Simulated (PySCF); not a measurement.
Gas-phase reaction: 5 H2S + 4 C2H2 (acetylene) → 3 (CH3)2S + 2 CS

Computed with PySCF (xtb for GFN2) and rigid-rotor harmonic-oscillator thermochemistry at 1 bar. † marks an energy on the PBE0/def2-TZVP geometry and frequencies; other levels use their own. CCSD(T) freezes the core. All species are closed-shell singlets. CCSD(T) isn't extrapolated to the basis-set limit; its ΔH°(298 K) is -369.6 kJ in def2-SVP and -366.4 kJ in def2-TZVPP. The harmonic model lacks anharmonicity and excited electronic states, which grow with temperature; levels with a mode under 35 cm⁻¹ are left out. Internal rotation in (CH3)2S is treated as a harmonic vibration of one conformer, which makes the entropy rough. Warning, large T1 diagnostic: CS (CCSD(T)/def2-TZVPP†).

ΔH° and ΔS° at 298 K: CCSD(T)/def2-TZVPP† -366 kJ, -559 J/K; GFN2-xTB -261 kJ, -555 J/K; HF/def2-TZVP† -292 kJ, -559 J/K; PBE0/def2-SVP† -455 kJ, -559 J/K.

Question: With the heat capacities included, give log10 K (1 bar) at 600, 800, 1000, 1600, 1800 K from CCSD(T)/def2-TZVPP†, GFN2-xTB, HF/def2-TZVP†, PBE0/def2-SVP†.

Answer: 
```json
[
 {"T (K)": "600", "CCSD(T)/def2-TZVPP†": "2.1", "GFN2-xTB": "-6.8", "HF/def2-TZVP†": "-4.3", "PBE0/def2-SVP†": "9.8"},
 {"T (K)": "800", "CCSD(T)/def2-TZVPP†": "-6.1", "GFN2-xTB": "-12.8", "HF/def2-TZVP†": "-11.0", "PBE0/def2-SVP†": "-0.3"},
 {"T (K)": "1000", "CCSD(T)/def2-TZVPP†": "-11.0", "GFN2-xTB": "-16.4", "HF/def2-TZVP†": "-14.9", "PBE0/def2-SVP†": "-6.4"},
 {"T (K)": "1600", "CCSD(T)/def2-TZVPP†": "-18.2", "GFN2-xTB": "-21.6", "HF/def2-TZVP†": "-20.7", "PBE0/def2-SVP†": "-15.3"},
 {"T (K)": "1800", "CCSD(T)/def2-TZVPP†": "-19.5", "GFN2-xTB": "-22.4", "HF/def2-TZVP†": "-21.7", "PBE0/def2-SVP†": "-16.9"}
]
```
